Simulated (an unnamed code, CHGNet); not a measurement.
# Rh (fcc), cut as (111) film, 5 layers, bare

The machine-learned potential CHGNet 0.3.0 relaxed the atoms in the cell cut from the PBE crystal; PBE (unnamed code, plane waves, PAW) relaxed them on. No spin-orbit coupling.

```
quantity                                                            PBE         CHGNet
--------------------------------------------------------  -------------  -------------
energy over the references, each level relaxed by itself  0.327 eV/atom  0.248 eV/atom
```

Q: How far does the machine-learned geometry lie from the PBE one?

A: The atoms moved by 0.031 Å root mean square and 0.039 Å at most. On the PBE geometry, where PBE's forces have fallen to 0.003 eV/Å root mean square, CHGNet's differ from them by 0.080 eV/Å.
